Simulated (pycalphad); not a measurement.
Source of the numbers: pycalphad with the COST 507 light-alloy database (1999); pressure 1 atm. The database dates from 1999; later assessments differ in places, in temperatures and in the compounds included. Phase fractions are per mole of atoms.

**Question.** Give the equilibrium state of Zn-0.5532Al (wt.%) at 470 K.

**Answer.** hcp (Zn), fraction 0.992, with 0.25 Al wt.%; fcc, fraction 0.008, with 87.3 Al wt.%.

**Question.** Give the equilibrium state of Zn-0.5532Al (wt.%) at 680 K.

**Answer.** hcp (Zn), fraction 0.890, with 0.44 Al wt.%; liquid, fraction 0.110, with 1.5 Al wt.%.
